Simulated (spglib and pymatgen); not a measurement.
Space group P4mm (No. 99); a = b = 4.1079 Å, c = 15.3429 Å, α = β = γ = 90.00°

| atom | site | symmetry | x | y | z |
|---|---|---|---|---|---|
| La | 1b | 4mm | 0.5000 | 0.5000 | 0.5792 |
| La | 1a | 4mm | 0.0000 | 0.0000 | 0.4198 |
| La | 1a | 4mm | 0.0000 | 0.0000 | 0.9228 |
| Gd | 1b | 4mm | 0.5000 | 0.5000 | 0.0741 |
| Br | 1b | 4mm | 0.5000 | 0.5000 | 0.3190 |
| Br | 1b | 4mm | 0.5000 | 0.5000 | 0.8216 |
| Br | 1a | 4mm | 0.0000 | 0.0000 | 0.1770 |
| Br | 1a | 4mm | 0.0000 | 0.0000 | 0.6813 |
| O | 2c | 2mm. | 0.0000 | 0.5000 | 0.0026 |
| O | 2c | 2mm. | 0.0000 | 0.5000 | 0.5000 |

Compute the powder pattern for Cu Kα1 radiation (λ = 1.54056 Å).

Simulated powder pattern, Cu Kα1, λ = 1.54056 Å (kinematic, ideal powder, no thermal factors, no anomalous dispersion; the 30 strongest lines at most, above 1 %, up to 2θ = 90°):

| 2θ (°) | d (Å) | I/Imax (%) | hkl |
|---|---|---|---|
| 11.53 | 7.671 | 12 | (002) |
| 23.17 | 3.836 | 3.2 | (004) |
| 24.56 | 3.621 | 11 | (102) |
| 30.76 | 2.905 | 52 | (110) |
| 31.89 | 2.804 | 100 | (104) |
| 38.86 | 2.316 | 9.4 | (114) |
| 44.05 | 2.054 | 26 | (200) |
| 45.69 | 1.984 | 1.5 | (202) |
| 47.32 | 1.919 | 4.6 | (116) |
| 47.36 | 1.918 | 4.8 | (008) |
| 50.35 | 1.811 | 1.8 | (204) |
| 51.08 | 1.787 | 3.3 | (212) |
| 52.62 | 1.738 | 8.8 | (108) |
| 55.41 | 1.657 | 41 | (214) |
| 57.50 | 1.601 | 1.1 | (206) |
| 57.54 | 1.600 | 15 | (118) |
| 64.06 | 1.452 | 8.2 | (220) |
| 66.67 | 1.402 | 7.1 | (208) |
| 70.99 | 1.327 | 7.2 | (218) |
| 72.74 | 1.299 | 9.1 | (310) |
| 73.35 | 1.290 | 8.9 | (304) |
| 74.09 | 1.279 | 1.6 | (0 0 12) |
| 77.52 | 1.230 | 2.2 | (314) |
| 78.24 | 1.221 | 2.6 | (1 0 12) |
| 81.70 | 1.178 | 1.1 | (2 1 10) |
| 82.33 | 1.170 | 3.9 | (1 1 12) |
| 83.38 | 1.158 | 1.7 | (316) |
| 83.41 | 1.158 | 4.0 | (228) |
| 87.45 | 1.114 | 2.2 | (308) |
| 89.70 | 1.092 | 11 | (324) |

Coordinates from mp-1225825 of the Materials Project (computed, not measured). (spglib and pymatgen; tolerance 0.01 Å.)
